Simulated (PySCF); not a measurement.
A series of substituents X on one scaffold: SiH2Cl-X. Gas-phase values, no solvent. One relaxed conformer stands for each flexible species; it need not be the lowest. Strings in code marks are SMILES.

Method: B3LYP-D3(BJ)/def2-TZVP // PBE0-D4/def2-TZVP in PySCF 2.14.0. B3LYP has the VWN-RPA correlation part, as in Gaussian. Delta-SCF ions had no search for a lower state. 

A: X = H (`[SiH3]Cl`)
B: X = methylthio (`[SiH2](Cl)SC` (C–S–Si–Cl torsion 64°))
C: X = methyl (`C[SiH2]Cl`)
D: X = ethynyl (`C#C[SiH2]Cl`)
E: X = cyano (`N#C[SiH2]Cl`)
F: X = cyanomethyl (`C(#N)C[SiH2]Cl`)

Pick the species with the lowest vertical ionisation energy (Delta-SCF).

B (9.43 eV); next is D (10.58 eV).
